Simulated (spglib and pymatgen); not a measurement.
Ho$_{3}$(SbPd$_{2}$)$_{4}$ structure problem

Space group Fm-3m (No. 225); a = 13.159 Å, b = 13.159 Å, c = 13.159 Å, α = 90.00°, β = 90.00°, γ = 90.00°

```json
[
 {"atom": "Ho", "site": "24e", "symmetry": "4m.m", "x": "0.0000", "y": "0.0000", "z": "0.2739"},
 {"atom": "Sb", "site": "4a", "symmetry": "m-3m", "x": "0.0000", "y": "0.0000", "z": "0.0000"},
 {"atom": "Sb", "site": "24d", "symmetry": "m.mm", "x": "0.0000", "y": "0.2500", "z": "0.2500"},
 {"atom": "Sb", "site": "4b", "symmetry": "m-3m", "x": "0.5000", "y": "0.5000", "z": "0.5000"},
 {"atom": "Pd", "site": "32f", "symmetry": ".3m", "x": "0.1187", "y": "0.1187", "z": "0.1187"},
 {"atom": "Pd", "site": "32f", "symmetry": ".3m", "x": "0.3331", "y": "0.3331", "z": "0.3331"}
]
```

Primitive lattice vectors (Å):
```
0.0000  6.5794  6.5794
6.5794  0.0000  6.5794
6.5794  6.5794  0.0000
```

**Question.** Compute the reciprocal basis b1, b2, b3 (a_i·b_j = 2π δ_ij).

**Answer.** rows in 1/Å:
```
-0.4775   0.4775   0.4775
 0.4775  -0.4775   0.4775
 0.4775   0.4775  -0.4775
```

Zone volume 0.4355 Å⁻³.

**Question.** How many irreducible k-points remain of a Γ-centred 5×5×5 mesh, with time reversal?

**Answer.** 10 of 125.

The structure is the DFT-relaxed one (GGA, GGA+U or r2SCAN) of Materials Project entry mp-1212316. By spglib and pymatgen, symprec 0.01 Å.
